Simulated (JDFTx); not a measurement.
An input for a modified build of JDFTx (ScCo(100), linear PCM (GLSSA13), water, 2 M NaF; bohr, hartree) and the course of its log:

```
lattice \
  5.9380108124 0.0000000000 0.0000000000 \
  0.0000000000 5.9380108124 0.0000000000 \
  0.0000000000 0.0000000000 42.1408925792
coords-type Lattice
ion Co 0.0000000000 0.0000000000 -0.0704542600 0
ion Co 0.0000000000 0.0000000000 0.0704542600 0
ion Sc 0.5000000000 0.5000000000 -0.1342086311 0
ion Sc 0.5000000000 0.5000000000 0.0000000000 0
ion Sc 0.5000000000 0.5000000000 0.1342086311 0
ion-species pseudo/co_pbe_v1.2.upf
ion-species pseudo/sc_pbe_v1.upf
elec-cutoff 20 100
elec-ex-corr gga-PBE
coulomb-interaction Slab 001
coulomb-truncation-embed 0 0 0
kpoint-folding 8 8 1
elec-smearing Fermi 0.004
elec-n-bands 48
spintype z-spin
elec-initial-magnetization 3.4 no
initial-magnetic-moments Co 1.7 1.7 Sc 0 0 0
electronic-scf nIterations 100 energyDiffThreshold 1e-08 mixFraction 0.3
fluid LinearPCM
pcm-variant GLSSA13
fluid-solvent H2O
fluid-cation Na+ 2
fluid-anion F- 2
fluid-minimize nIterations 400 knormThreshold 1e-12
wavefunction read vac.wfns
elec-initial-eigenvals vac.eigenvals
dump-name f0.$VAR
dump End State Ecomponents EigStats BandEigs Forces ElecDensity IonicPositions Fillings Kpoints Dtot FluidDebug BoundCharge FluidDensity
```

```
[one cycle in 5 is shown, and the last three; fluid-solver lines are left out]
	FillingsUpdate:  mu: -0.104007355  nElectrons: 67.000000  magneticMoment: [ Abs: 0.00195  Tot: -0.00034 ]
SCF: Cycle:  0   F: -437.944470053945281   dF: +2.046e-04   |Residual|: 1.017e-02   |deigs|: 3.254e-04
	FillingsUpdate:  mu: -0.076931831  nElectrons: 67.000000  magneticMoment: [ Abs: 0.00287  Tot: -0.00072 ]
SCF: Cycle:  5   F: -437.946797758231583   dF: -1.093e-03   |Residual|: 3.228e-03   |deigs|: 1.823e-02
	FillingsUpdate:  mu: -0.068326789  nElectrons: 67.000000  magneticMoment: [ Abs: 0.00640  Tot: -0.00112 ]
SCF: Cycle: 10   F: -437.948181306284766   dF: -2.928e-04   |Residual|: 4.269e-03   |deigs|: 1.672e-03
	FillingsUpdate:  mu: -0.056084098  nElectrons: 67.000000  magneticMoment: [ Abs: 0.01080  Tot: -0.00308 ]
SCF: Cycle: 15   F: -437.943298665059842   dF: +4.067e-03   |Residual|: 1.930e-02   |deigs|: 2.050e-02
	FillingsUpdate:  mu: -0.057068462  nElectrons: 67.000000  magneticMoment: [ Abs: 0.00524  Tot: -0.00169 ]
SCF: Cycle: 20   F: -437.943269374537067   dF: -1.676e-02   |Residual|: 1.876e-02   |deigs|: 8.164e-03
	FillingsUpdate:  mu: -0.044818574  nElectrons: 67.000000  magneticMoment: [ Abs: 0.01171  Tot: -0.00318 ]
SCF: Cycle: 25   F: -437.908258721816367   dF: -9.082e-02   |Residual|: 4.808e-02   |deigs|: 1.430e-02
	FillingsUpdate:  mu: -0.065984714  nElectrons: 67.000000  magneticMoment: [ Abs: 0.00795  Tot: -0.00179 ]
SCF: Cycle: 30   F: -437.948380292450338   dF: -3.483e-03   |Residual|: 3.684e-03   |deigs|: 1.087e-02
	FillingsUpdate:  mu: -0.060507818  nElectrons: 67.000000  magneticMoment: [ Abs: 0.01472  Tot: +0.00280 ]
SCF: Cycle: 35   F: -437.946578422184245   dF: -3.784e-04   |Residual|: 1.214e-02   |deigs|: 2.449e-02
	FillingsUpdate:  mu: -0.055148757  nElectrons: 67.000000  magneticMoment: [ Abs: 0.01528  Tot: +0.00276 ]
SCF: Cycle: 40   F: -437.943592721805089   dF: +1.207e-03   |Residual|: 1.957e-02   |deigs|: 2.664e-03
	FillingsUpdate:  mu: -0.071943370  nElectrons: 67.000000  magneticMoment: [ Abs: 0.01593  Tot: -0.00758 ]
SCF: Cycle: 45   F: -437.947976629781692   dF: -1.886e-03   |Residual|: 2.635e-03   |deigs|: 1.053e-02
	FillingsUpdate:  mu: -0.071802166  nElectrons: 67.000000  magneticMoment: [ Abs: 0.02587  Tot: -0.01267 ]
SCF: Cycle: 50   F: -437.948173193971968   dF: -4.914e-04   |Residual|: 4.648e-03   |deigs|: 2.837e-03
	FillingsUpdate:  mu: -0.066121714  nElectrons: 67.000000  magneticMoment: [ Abs: 0.03111  Tot: -0.01036 ]
SCF: Cycle: 55   F: -437.948929512101188   dF: -4.057e-04   |Residual|: 2.810e-03   |deigs|: 2.844e-03
	FillingsUpdate:  mu: -0.069219140  nElectrons: 67.000000  magneticMoment: [ Abs: 0.02009  Tot: -0.00955 ]
SCF: Cycle: 60   F: -437.948299338582274   dF: -1.867e-04   |Residual|: 2.518e-03   |deigs|: 2.694e-03
	FillingsUpdate:  mu: -0.071899562  nElectrons: 67.000000  magneticMoment: [ Abs: 0.01350  Tot: -0.00435 ]
SCF: Cycle: 65   F: -437.947875509277026   dF: +1.466e-04   |Residual|: 2.096e-03   |deigs|: 4.656e-04
	FillingsUpdate:  mu: -0.072590885  nElectrons: 67.000000  magneticMoment: [ Abs: 0.01058  Tot: +0.00168 ]
SCF: Cycle: 70   F: -437.947886223982096   dF: +2.756e-04   |Residual|: 1.867e-03   |deigs|: 2.264e-03
	FillingsUpdate:  mu: -0.060040927  nElectrons: 67.000000  magneticMoment: [ Abs: 0.02578  Tot: -0.00156 ]
SCF: Cycle: 75   F: -437.948961923223010   dF: -6.880e-05   |Residual|: 7.865e-03   |deigs|: 2.563e-04
	FillingsUpdate:  mu: -0.065830298  nElectrons: 67.000000  magneticMoment: [ Abs: 0.01145  Tot: -0.00076 ]
SCF: Cycle: 80   F: -437.948445242011587   dF: +4.009e-08   |Residual|: 5.083e-03   |deigs|: 1.299e-04
	FillingsUpdate:  mu: -0.064068445  nElectrons: 67.000000  magneticMoment: [ Abs: 0.02779  Tot: -0.00208 ]
SCF: Cycle: 85   F: -437.948513733386903   dF: -1.097e-03   |Residual|: 5.829e-03   |deigs|: 5.666e-03
	FillingsUpdate:  mu: -0.068755924  nElectrons: 67.000000  magneticMoment: [ Abs: 0.01278  Tot: -0.00198 ]
SCF: Cycle: 90   F: -437.948773454476054   dF: -2.376e-04   |Residual|: 3.213e-03   |deigs|: 1.199e-03
	FillingsUpdate:  mu: -0.075359817  nElectrons: 67.000000  magneticMoment: [ Abs: 0.07084  Tot: -0.01797 ]
SCF: Cycle: 95   F: -437.946623496370307   dF: +8.019e-04   |Residual|: 1.103e-02   |deigs|: 2.280e-03
	FillingsUpdate:  mu: -0.076873538  nElectrons: 67.000000  magneticMoment: [ Abs: 0.06969  Tot: -0.01798 ]
SCF: Cycle: 97   F: -437.946268643084636   dF: +1.346e-04   |Residual|: 1.160e-02   |deigs|: 8.749e-04
	FillingsUpdate:  mu: -0.071452434  nElectrons: 67.000000  magneticMoment: [ Abs: 0.02987  Tot: -0.00037 ]
SCF: Cycle: 98   F: -437.948028388424461   dF: -1.760e-03   |Residual|: 2.012e-03   |deigs|: 6.632e-03
	FillingsUpdate:  mu: -0.061968561  nElectrons: 67.000000  magneticMoment: [ Abs: 0.00940  Tot: +0.00053 ]
SCF: Cycle: 99   F: -437.949007976336759   dF: -9.796e-04   |Residual|: 5.772e-03   |deigs|: 9.748e-03
SCF: None of the convergence criteria satisfied after 100 iterations.
IonicMinimize: Iter:   0  F: -437.949007976336759  |grad|_K:  0.000e+00
IonicMinimize: Converged (|grad|_K<1.000000e-04).
```

This run gave no converged result. The electronic loop ended without meeting its threshold, so the last energy, levels and forces aren't results.
